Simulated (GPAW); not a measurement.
# A GW chain in GPAW: CdTe (F-43m)

How does a plane-wave GW calculation on CdTe (F-43m) run from the first input to the gap?

Method: LDA and many-body steps on it, plane waves, in GPAW 26.7.0.

The database entry behind the starting cell differs from later determinations by our own check (an axis about 1.1 % short against later determinations), so it need not match the best structure at ambient conditions.

**1. The starting structure**

The structure is cubic, space group F-43m (No. 216). The conventional cell has a = 6.410 Å, b = 6.410 Å, c = 6.410 Å, α = 90.00°, β = 90.00°, γ = 90.00°. Nearest to Cd lie 4 Te at 2.78 Å. Nearest to Te lie 4 Cd at 2.78 Å. Farther neighbours and most contacts between anions are not listed.

The cell and positions come from the Crystallography Open Database and are kept as given unless a step says otherwise. Spin-orbit coupling is left out unless a step names it.

**2. Ground state**

This step: GPAW 26.7.0; DFT, LDA, plane waves, PAW.

The ground-state density comes first.

Input file run.py:

```python
import json
import numpy as np
from gpaw.mpi import world
from ase import Atoms
from gpaw import GPAW, PW, FermiDirac

atoms = Atoms(['Cd', 'Te'],
    cell=[[0.0000000000, 3.2050000000, 3.2050000000],
      [3.2050000000, 0.0000000000, 3.2050000000],
      [3.2050000000, 3.2050000000, 0.0000000000]],
    scaled_positions=[[0.0000000000, 0.0000000000, 0.0000000000],
      [0.2500000000, 0.2500000000, 0.2500000000]],
    pbc=(True, True, True))
calc = GPAW(mode=PW(450),
    xc='LDA',
    kpts={'size': (6, 6, 6), 'gamma': True},
    occupations=FermiDirac(0.001),
    nbands=-7,
    convergence={'density': 1e-6, 'bands': -3},
    maxiter=100,
    txt='gs.txt')
atoms.calc = calc
res = {'energy': atoms.get_potential_energy()}
kpts = calc.get_ibz_k_points()
res['kpts'] = kpts
res['eigenvalues'] = [calc.get_eigenvalues(kpt=k) for k in range(len(kpts))]
res['n_electrons'] = calc.get_number_of_electrons()
calc.write('gs.gpw')

if world.rank == 0:
    with open('result.json', 'w') as f:
        json.dump(res, f, default=lambda x: x.tolist())
```

Command:

```
mpirun -n 4 gpaw python run.py
```

Numbers of over 12 decimals in the logs are rounded to 6 here.

The program printed:

```text
__  _  _
 | _ |_)|_||  |
 |__||  | ||/\| - 26.7.0

Input parameters:
  mode=PW(ecut=450.000000),
  convergence={'density': 1e-06, 'bands': -3},
  kpts=MonkhorstPack(size=(6, 6, 6), gamma=True),
  maxiter=100,
  nbands=-7,
  occupations=Occupations(name='fermi-dirac', width=0.001, fixmagmom=False),
  xc=XC(name='LDA')
  [... matrices ...]
Diagonalizing LCAO Hamiltonian
Converting LCAO to pw mode

            Te

       Cd

Atoms  # Å, Bohr magnetons
|   | symbol |        x |        y |        z |    initial magnetic moments |
| 0 |     Cd | 0.000000 | 0.000000 | 0.000000 | ( 0.0000,  0.0000,  0.0000) |
| 1 |     Te | 1.602500 | 1.602500 | 1.602500 | ( 0.0000,  0.0000,  0.0000) |

Unit cell  # Å
| periodic |        x |        y |        z |  lengths |    angles |
|      yes | 0.000000 | 3.205000 | 3.205000 | 4.532554 | 60.000000 |
|      yes | 3.205000 | 0.000000 | 3.205000 | 4.532554 | 60.000000 |
|      yes | 3.205000 | 3.205000 | 0.000000 | 4.532554 | 60.000000 |

Number of symmetries: 24
Symmetry operations  # r_c * U_cc + t_c -> r_c
|    | kind |            matrix            |
|  0 |  E   |  1, 0, 0,  0, 1, 0,  0, 0, 1 |
|  1 |  σ   |  1, 0, 0,  0, 0, 1,  0, 1, 0 |
|  2 |  σ   |  1, 0,-1,  0, 1,-1,  0, 0,-1 |
|  3 |  C3  |  1, 0,-1,  0, 0,-1,  0, 1,-1 |
|  4 |  C3  |  1,-1, 0,  0,-1, 1,  0,-1, 0 |
|  5 |  σ   |  1,-1, 0,  0,-1, 0,  0,-1, 1 |
|  6 |  σ   |  0, 1, 0,  1, 0, 0,  0, 0, 1 |
|  7 |  C3  |  0, 1, 0,  0, 0, 1,  1, 0, 0 |
|  8 |  C2  |  0, 1,-1,  1, 0,-1,  0, 0,-1 |
|  9 |  S4  |  0, 1,-1,  0, 0,-1,  1, 0,-1 |
| 10 |  C3  |  0, 0, 1,  1, 0, 0,  0, 1, 0 |
| 11 |  σ   |  0, 0, 1,  0, 1, 0,  1, 0, 0 |
| 12 |  S4  |  0, 0,-1,  1, 0,-1,  0, 1,-1 |
| 13 |  C3  |  0, 0,-1,  0, 1,-1,  1, 0,-1 |
| 14 |  S4  |  0,-1, 1,  1,-1, 0,  0,-1, 0 |
| 15 |  C2  |  0,-1, 1,  0,-1, 0,  1,-1, 0 |
| 16 |  C3  |  0,-1, 0,  1,-1, 0,  0,-1, 1 |
| 17 |  S4  |  0,-1, 0,  0,-1, 1,  1,-1, 0 |
| 18 |  S4  | -1, 1, 0, -1, 0, 1, -1, 0, 0 |
| 19 |  C3  | -1, 1, 0, -1, 0, 0, -1, 0, 1 |
| 20 |  C3  | -1, 0, 1, -1, 1, 0, -1, 0, 0 |
| 21 |  S4  | -1, 0, 1, -1, 0, 0, -1, 1, 0 |
| 22 |  σ   | -1, 0, 0, -1, 1, 0, -1, 0, 1 |
| 23 |  C2  | -1, 0, 0, -1, 0, 1, -1, 1, 0 |

BZ-sampling:
  Number of BZ points: 216
  Number of IBZ points: 16

  Monkhorst-Pack size: [6, 6, 6]
  Monkhorst-Pack shift: [0.083333, 0.083333, 0.083333]

K-points  # in reciprocal-cell coordinates
|     |                                coordinates |     weight |
|   0 | (  0.00000000,   0.00000000,   0.00000000) | 0.00462963 |
|   1 | (  0.16666667,   0.16666667,   0.00000000) | 0.02777778 |
|   2 | (  0.16666667,   0.16666667,   0.16666667) | 0.03703704 |
|   3 | (  0.33333333,   0.16666667,   0.16666667) | 0.05555556 |
|   4 | (  0.33333333,   0.33333333,  -0.33333333) | 0.05555556 |
|   5 | (  0.33333333,   0.33333333,   0.00000000) | 0.02777778 |
|   6 | (  0.33333333,   0.33333333,   0.16666667) | 0.11111111 |
|   7 | (  0.33333333,   0.33333333,   0.33333333) | 0.03703704 |
|   8 | (  0.50000000,   0.33333333,  -0.33333333) | 0.11111111 |
|   9 | (  0.50000000,   0.33333333,  -0.16666667) | 0.05555556 |
| ... |                                            |            |
|  15 | (  0.50000000,   0.50000000,   0.50000000) | 0.01851852 |

Plane wave coefficients: 1458
Cutoff: 450.000000 eV

Spin-components: 1 (collinear spins)
Bands:           16
Projectors:      11
Spin-degeneracy: 2
Datatype:        complex128

  Storage: CPU
  Wave functions: 5_779_456 bytes (1_444_864 per core)
  Projectors: 7_946_752 bytes (1_986_688 per core)
  [... matrices ...]
Parallelization:
  kpt:    4
  domain: 1
  band:   1

Density:
  Valence electrons: 18.0
  Components: 1
  Grid points: [24 24 24]
  Charge: 0.0  # |e|

Potential:
  Grid points: [24 24 24]

species:
  Cd:
    name:    Cadmium
    Z:       48.0
    valence: 12
    core:    36
    charge:  0.0  # [|e|]
    compensation charges:
      type: gauss
      rc: 0.38  # [Å]
      lmax: 2
    cutoffs:
      filter: 2.12  # [Å]
      core: 2.62  # [Å]
    projectors
    | kind |    occ | energy [eV] | rcut [Å] |
    |   5s |  2.000 |      -5.950 |    1.191 |
    |   5p |  0.000 |      -1.328 |    1.228 |
    |   4d | 10.000 |     -11.904 |    1.164 |
    |    s |        |      21.261 |    1.191 |
    |    p |        |      25.883 |    1.228 |
    |    d |        |      15.307 |    1.164 |

    Using partial waves for Cd as LCAO basis

  Te:
    name:    Tellurium
    Z:       52.0
    valence: 6
    core:    46
    charge:  0.0  # [|e|]
    compensation charges:
      type: gauss
      rc: 0.36  # [Å]
      lmax: 2
    cutoffs:
      filter: 2.09  # [Å]
      core: 3.17  # [Å]
    projectors
    | kind |    occ | energy [eV] | rcut [Å] |
    |   5s |  2.000 |     -15.337 |    1.180 |
    |   5p |  4.000 |      -6.113 |    1.196 |
    |    s |        |      11.875 |    1.180 |
    |    p |        |      21.098 |    1.196 |
    |    d |        |       0.000 |    1.238 |

    Using partial waves for Te as LCAO basis

Reference energy: -336673.462795  # eV

eigensolver:
  PPCG
  Converge bands: -3
  niter=2

density mixing:
  MSR1-Mixer
  Pratt-step length: 0.05
  Maximum mixing coefficient: 0.75
  Old densities: 10
  SVD Regularization: 0.005
  Good broyden scale: 1.0
  Trust region scale: 1.0
  Backstep threshold: 4.0
  History deletion threshold: 6.0
  Fourier metric: weight=20.0, sigma=0.015

occupation numbers:
  Fermi-Dirac:
    width: 0.0010  # eV

poisson solver:
  ecut: 3600.000000  # eV

xc functional:
  name: None

Initialization done in: 1.281 s

convergence criteria:
- Maximum integral of absolute [dens]ity change: 1e-06 electrons / valence electron
- Maximum [total energy] change in last 3 cyles: 0.0005 eV / valence electron
- Maximum integral of absolute [eigenst]ate change: 4e-08 eV^2 / valence electron
maximum number of iterations: 100

SCF iterations
|iter     |     time |      energy | eigst |  dens |
|iter:   1|  |   -6.525192 | +0.76 |       |
|iter:   2|  |   -6.481289 | -0.56 | -1.28 |
|iter:   3|  |   -6.304053 | -1.45 | -1.32 |
|iter:   4|  |   -6.297998 | -3.20 | -1.78 |
|iter:   5|  |   -6.296827c| -3.66 | -2.25 |
|iter:   6|  |   -6.296820c| -5.34 | -2.97 |
|iter:   7|  |   -6.296821c| -6.76 | -3.59 |
|iter:   8|  |   -6.296821c| -7.87c| -4.36 |
|iter:   9|  |   -6.296821c| -8.59c| -5.45 |
|iter:  10|  |   -6.296821c| -9.22c| -5.99 |
|iter:  11|  |   -6.296821c| -9.54c| -6.85c|

Converged in 11 steps
SCF loop duration: 1.040 s (0.095 s/step)
Energy contributions relative to reference atoms: (reference = -336673.462795)
  [... matrices ...]
Energy contributions:
  Kinetic:          17.527337
  Coulomb:         -15.919921
  Zero:              0.243768
  External:          0.000000
  Xc:               -8.148005
  Entropy:          -0.000000
  Spinorbit:         0.000000
  ----------------------------
  Free energy:      -6.296821
  Extrapolated:     -6.296821

dipole moment: (-25.949308, -25.949308, -25.949308)  # |e|*Ang

Fermi level: 4.046
Eigenvalues  # (at kpt = [0.000, 0.000, 0.000])
| band index |      eig [eV] | occ [0-2] |
|          0 |        -7.681 |     2.000 |
|          1 |        -4.573 |     2.000 |
|          2 |        -4.573 |     2.000 |
|          3 |        -4.573 |     2.000 |
|          4 |        -4.280 |     2.000 |
|          5 |        -4.280 |     2.000 |
|          6 |         3.777 |     2.000 |
|          7 |         3.777 |     2.000 |
|          8 |         3.777 |     2.000 |
|          9 |         4.385 |     0.000 |
|         10 |         8.267 |     0.000 |
|         11 |         8.267 |     0.000 |
|         12 |         8.267 |     0.000 |
|         13 |        11.030 |     0.000 |
|         14 |        13.357 |     0.000 |
|         15 |        13.357 |     0.000 |

Gap: 0.608 eV
Transition (v -> c):
  (s=0, k=0, n=8, [0.00, 0.00, 0.00]) -> (s=0, k=0, n=9, [0.00, 0.00, 0.00])
No difference between direct/indirect transitions
# Writing to gs.gpw (mode='')
  [... matrices ...]
```

Run time: 3.8 s. Hardware: 4 MPI ranks of Intel Xeon 6975P-C (Granite Rapids), shared host; peak memory 0.6 GiB; 14 s of CPU time.

This step gave:

```
total energy               : -6.297 eV
gap                        : 0.6080 eV
k of the valence top       : 0, 0, 0
k of the conduction bottom : 0, 0, 0
least direct gap           : 0.6080 eV
```

The gap is direct, at Γ.

**3. Bands along the symmetry lines**

The cheap functional maps the bands first; the places of the edges decide which points the dearer methods must see.

Input file run.py:

```python
import json
import numpy as np
from gpaw.mpi import world
from gpaw import GPAW

path = [[0.000000, 0.000000, 0.000000],
    [-0.062500, -0.062500, 0.000000],
    [-0.125000, -0.125000, 0.000000],
    [-0.187500, -0.187500, 0.000000],
    [-0.250000, -0.250000, 0.000000],
    [-0.312500, -0.312500, 0.000000],
    [-0.375000, -0.375000, 0.000000],
    [-0.437500, -0.437500, 0.000000],
    [-0.500000, -0.500000, 0.000000],
    [-0.484375, -0.484375, 0.031250],
    [-0.468750, -0.468750, 0.062500],
    [-0.453125, -0.453125, 0.093750],
    [-0.437500, -0.437500, 0.125000],
    [-0.421875, -0.421875, 0.156250],
    [-0.406250, -0.406250, 0.187500],
    [-0.390625, -0.390625, 0.218750],
    [-0.375000, -0.375000, 0.250000],
    [-0.375000, 0.000000, 0.375000],
    [-0.328125, 0.000000, 0.328125],
    [-0.281250, 0.000000, 0.281250],
    [-0.234375, 0.000000, 0.234375],
    [-0.187500, 0.000000, 0.187500],
    [-0.140625, 0.000000, 0.140625],
    [-0.093750, 0.000000, 0.093750],
    [-0.046875, 0.000000, 0.046875],
    [0.000000, 0.000000, 0.000000],
    [0.000000, 0.000000, 0.062500],
    [0.000000, 0.000000, 0.125000],
    [0.000000, 0.000000, 0.187500],
    [0.000000, 0.000000, 0.250000],
    [0.000000, 0.000000, 0.312500],
    [0.000000, 0.000000, 0.375000],
    [0.000000, 0.000000, 0.437500],
    [0.000000, 0.000000, 0.500000],
    [-0.062500, -0.031250, 0.468750],
    [-0.125000, -0.062500, 0.437500],
    [-0.187500, -0.093750, 0.406250],
    [-0.250000, -0.125000, 0.375000],
    [-0.312500, -0.156250, 0.343750],
    [-0.375000, -0.187500, 0.312500],
    [-0.437500, -0.218750, 0.281250],
    [-0.500000, -0.250000, 0.250000],
    [-0.500000, -0.281250, 0.218750],
    [-0.500000, -0.312500, 0.187500],
    [-0.500000, -0.343750, 0.156250],
    [-0.500000, -0.375000, 0.125000],
    [-0.500000, -0.406250, 0.093750],
    [-0.500000, -0.437500, 0.062500],
    [-0.500000, -0.468750, 0.031250],
    [-0.500000, -0.500000, 0.000000]]
calc = GPAW('gs.gpw').fixed_density(kpts=path,
    symmetry='off',
    nbands=19,
    convergence={'bands': 15},
    txt='bands.txt')
res = {}
kpts = calc.get_ibz_k_points()
res['kpts'] = kpts
res['eigenvalues'] = [calc.get_eigenvalues(kpt=k) for k in range(len(kpts))]
res['n_electrons'] = calc.get_number_of_electrons()

if world.rank == 0:
    with open('result.json', 'w') as f:
        json.dump(res, f, default=lambda x: x.tolist())
```

Command:

```
mpirun -n 4 gpaw python run.py
```

The program printed:

```text
Diagonalizing LCAO Hamiltonian
Converting LCAO to pw mode
convergence criteria:
- Maximum integral of absolute [eigenst]ate change: 4e-08 eV^2 / valence electron
maximum number of iterations: 100

SCF iterations
|iter     |     time |      energy | eigst |  dens |
|iter:   1|  |             | +1.91 |       |
|iter:   2|  |             | +0.17 |       |
|iter:   3|  |             | -0.80 |       |
[...]
|iter:   8|  |             | -6.37 |       |
|iter:   9|  |             | -7.36 |       |
|iter:  10|  |             | -7.99c|       |
SCF steps: 10
  __  _  _
 | _ |_)|_||  |
 |__||  | ||/\| - 26.7.0

Input parameters:
  mode=PW(ecut=450.000000),
  convergence={'bands': 15},
  gpts=array([24, 24, 24]),
  kpts=KPoints(kpts=array([[ 0.      ,  0.      ,  0.      ],
         [-0.0625  , -0.0625  ,  0.      ],
         [-0.125   , -0.125   ,  0.      ],
         [-0.1875  , -0.1875  ,  0.      ],
[...]
[-0.484375, -0.484375,  0.03125 ],
[...]
[-0.453125, -0.453125,  0.09375 ],
[...]
[-0.421875, -0.421875,  0.15625 ],
[...]
[-0.390625, -0.390625,  0.21875 ],
[...]
[-0.328125,  0.      ,  0.328125],
[...]
[-0.234375,  0.      ,  0.234375],
[...]
[-0.140625,  0.      ,  0.140625],
[...]
[-0.046875,  0.      ,  0.046875],
         [ 0.      ,  0.      ,  0.      ],
         [ 0.      ,  0.      ,  0.0625  ],
         [ 0.      ,  0.      ,  0.125   ],
[...]
[ 0.      ,  0.      ,  0.4375  ],
         [ 0.      ,  0.      ,  0.5     ],
[...]
[-0.5     , -0.4375  ,  0.0625  ],
         [-0.5     , -0.46875 ,  0.03125 ],
         [-0.5     , -0.5     ,  0.      ]])),
  maxiter=100,
  nbands=19,
  occupations=Occupations(name='fermi-dirac', width=0.001, fixmagmom=False),
  parallel={},
  symmetry=Symmetry(point_group=False, time_reversal=False),
  xc=XC(name='LDA')
  [... matrices ...]
timing:  # [seconds]
  Total: 0.031  # ━━━━━━━━━━━━━━━━━━━━━━━━━━━━━━━━━━━━━━━━━━━━━━━━━━━━━━━━━━━
```

Run time: 5.7 s. Hardware: 4 MPI ranks; peak memory 0.72 GiB; 22 s of CPU time.

Numbers from this step:

* gap: 0.6080 eV
* k of the valence top: 0, 0, 0
* k of the conduction bottom: 0, 0, 0
* least direct gap: 0.6080 eV

The gap is 0.608 eV, as in the run before at this level.

Electronic bands along the path, in eV, zero at the top of the highest filled band:

```tsv
point	band 6	band 7	band 8	band 9	band 10	band 11	band 12	band 13
Γ	-8.06	0.00	0.00	0.00	0.61	4.49	4.49	4.49
halfway	-8.04	-2.81	-1.18	-1.18	2.86	3.15	6.45	6.45
X	-7.55	-4.55	-2.01	-2.01	2.38	2.55	8.79	9.16
halfway	-7.52	-4.52	-2.33	-1.93	2.53	3.12	8.06	8.50
U	-7.49	-4.46	-2.76	-1.67	2.74	4.45	7.27	7.46
jump to K	-7.49	-4.46	-2.76	-1.67	2.74	4.45	7.27	7.46
halfway	-8.01	-3.18	-1.62	-0.49	2.75	4.76	5.23	5.32
Γ	-8.06	0.00	0.00	0.00	0.61	4.49	4.49	4.49
halfway	-8.06	-2.89	-0.47	-0.47	1.86	5.07	5.07	5.26
L	-7.69	-4.70	-0.84	-0.84	1.67	5.11	5.11	6.87
halfway	-7.59	-4.50	-2.23	-1.38	3.17	4.45	5.93	7.16
W	-7.45	-4.43	-2.49	-2.39	4.26	4.56	5.45	6.18
halfway	-7.50	-4.50	-2.26	-2.22	3.12	3.23	7.42	7.50
X	-7.55	-4.55	-2.01	-2.01	2.38	2.55	8.79	9.16
```

The electronic bands as a text plot (rows in eV, shown from -8.0 to 6.6 only):

```
    6.3 |     ++            ++                 +         ++++
    5.7 |    +                ++ ++          ++     ++++++++
    5.1 |  ++              ++++++++++      +++++++++
    4.5 |++               +     ++++++++++++        ++++++++
    3.9 |  ++            +                              ++ ++
    3.3 |    +++++     ++   ++++                      ++     +
    2.7 |    +++++++++++++++    +++                  +        +++
    2.0 |  ++                      ++      ++++   +++
    1.4 | +                          +   ++    +++
    0.8 |+                            +++
    0.2 |*                           ****
   -0.4 | ***                   ******  *******
   -1.0 |    ***            **** **            *******
   -1.6 |  **   ***     ****    *  **    **         ****
   -2.2 |    *     ******     ** **        *          ***********
   -2.8 |     **         *****              *           **
   -3.4 |       **              *            **
   -4.0 |         *         ****               *
   -4.7 |          *********                    *****************
   -5.3 |
   -5.9 |
   -6.5 |
   -7.1 |
   -7.7 |       ****************               ******************
         Γ           X  U|K            Γ         L        W     X
```

**4. Empty states on the mesh, 4×4×4 mesh, 786 bands**

The sums over transitions need many empty states on a uniform mesh; this step solves for them.

Input file run.py:

```python
import json
import numpy as np
from gpaw.mpi import world
from gpaw import GPAW

calc = GPAW('gs.gpw').fixed_density(kpts={'size': (4, 4, 4), 'gamma': True},
    parallel={'domain': 1, 'band': 1},
    txt='nscf.txt')
calc.diagonalize_full_hamiltonian(nbands=786)
calc.write('full.gpw', mode='all')
res = {}
kpts = calc.get_ibz_k_points()
res['kpts'] = kpts
res['eigenvalues'] = [calc.get_eigenvalues(kpt=k) for k in range(len(kpts))]
res['n_electrons'] = calc.get_number_of_electrons()

if world.rank == 0:
    with open('result.json', 'w') as f:
        json.dump(res, f, default=lambda x: x.tolist())
```

Command:

```
mpirun -n 4 gpaw python run.py
```

The program printed:

```text
Diagonalizing LCAO Hamiltonian
Converting LCAO to pw mode
convergence criteria:
- Maximum integral of absolute [eigenst]ate change: 4e-08 eV^2 / valence electron
maximum number of iterations: 100

SCF iterations
|iter     |     time |      energy | eigst |  dens |
|iter:   1|  |             | +0.73 |       |
|iter:   2|  |             | -0.48 |       |
|iter:   3|  |             | -2.09 |       |
|iter:   4|  |             | -3.37 |       |
|iter:   5|  |             | -4.64 |       |
|iter:   6|  |             | -5.82 |       |
|iter:   7|  |             | -7.04 |       |
|iter:   8|  |             | -7.56c|       |
SCF steps: 8
  __  _  _
 | _ |_)|_||  |
 |__||  | ||/\| - 26.7.0

Input parameters:
  mode=PW(ecut=450.000000),
  convergence={'density': 1e-06, 'bands': -3},
  gpts=array([24, 24, 24]),
  kpts=MonkhorstPack(size=(4, 4, 4), gamma=True),
  maxiter=100,
  nbands=16,
  occupations=Occupations(name='fermi-dirac', width=0.001, fixmagmom=False),
  parallel={'domain': 1, 'band': 1},
  xc=XC(name='LDA')
Matrix size: 1427x1427
# Writing to full.gpw (mode='all')
  [... matrices ...]

timing:  # [seconds]
  Total: 4.050  # ━━━━━━━━━━━━━━━━━━━━━━━━━━━━━━━━━━━━━━━━━━━━━━━━━━━━━━━━━━━
```

Wall time 7.2 s (4 MPI ranks); peak memory 1.4 GiB; 28 s of CPU time.

Numbers from this step:

```yaml
gap: 0.6080 eV
k_of_the_valence_top: 0, 0, 0
k_of_the_conduction_bottom: 0, 0, 0
least_direct_gap: 0.6080 eV
k_points_computed: 8
lowest_point_of_the_top_converged_band_above_the_valence_top: 288.3022 eV
```

On this mesh the gap is 0.608 eV.

[end of part 1 of 2]

[Paths, hosts, dates, memory and timing lines, banners, echoed tables and standing remarks are left out of the program output.]

[Logs are printed without paths, hosts, clocks, repeated set-up lines and the standing remarks that a program may print on its own settings, such as how far it seeks lower states.]

[Runs of the session that timed out or met a known fault of the program may be left out.]

[Hosts, paths, dates, database ids (printed as entryN), source tags and the programs' standing remarks are cut or masked in the printed files.]
